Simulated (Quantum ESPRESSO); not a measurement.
**Cs2KBiBr6: field gradients at the nuclei**

```
CELL_PARAMETERS angstrom
      0.00000     6.04152     6.04152
      6.04152     0.00000     6.04152
      6.04152     6.04152     0.00000
ATOMIC_POSITIONS crystal
  K  0.50000 0.50000 0.50000
  Cs 0.75000 0.75000 0.75000
  Cs 0.25000 0.25000 0.25000
  Bi 0.00000 0.00000 0.00000
  Br 0.76252 0.23748 0.23748
  Br 0.23748 0.76252 0.76252
  Br 0.23748 0.76252 0.23748
  Br 0.76252 0.23748 0.76252
  Br 0.23748 0.23748 0.76252
  Br 0.76252 0.76252 0.23748
```
The geometry is a computed Materials Project entry, not a measured one. It is Cs2KBiBr6 in Fm-3m; whether this form has been observed was not checked. Stability against distortions was not tested.

Principal values are ordered |Vxx| ≤ |Vyy| ≤ |Vzz|, η = (Vxx − Vyy)/Vzz, and C_Q = eQVzz/h is given by its size. Cores are frozen. Against all-electron runs on small test molecules, this scheme's |Vzz| missed by −5 % on Br.

Quadrupole moments taken as inputs (sizes, barn, from the tables of PySCF and pymatgen): ³⁹K 0.0585, ¹³³Cs 0.00343, ²⁰⁹Bi 0.516, ⁷⁹Br 0.313.

What do the calculations give at each independent site (field gradients by the PAW reconstruction of the field gradient on a scalar-relativistic PBE ground state (a modified build of Quantum ESPRESSO, JTH datasets), 20 Ha, k-mesh 4×4×4 through Γ)?


```json
[
 {"site": "K (atom 1)", "site symmetry": "m-3m", "Vzz (a.u.)": "0", "η_Q": "–", "∣C_Q∣ (MHz)": "0 (³⁹K)"},
 {"site": "Cs (atoms 2, 3)", "site symmetry": "-43m", "Vzz (a.u.)": "0", "η_Q": "–", "∣C_Q∣ (MHz)": "0 (¹³³Cs)"},
 {"site": "Bi (atom 4)", "site symmetry": "m-3m", "Vzz (a.u.)": "0", "η_Q": "–", "∣C_Q∣ (MHz)": "0 (²⁰⁹Bi)"},
 {"site": "Br (atoms 5, 6, 7, 8, 9, 10)", "site symmetry": "4mm", "Vzz (a.u.)": "2.114", "η_Q": "0.00", "∣C_Q∣ (MHz)": "155 (⁷⁹Br)"}
]
```
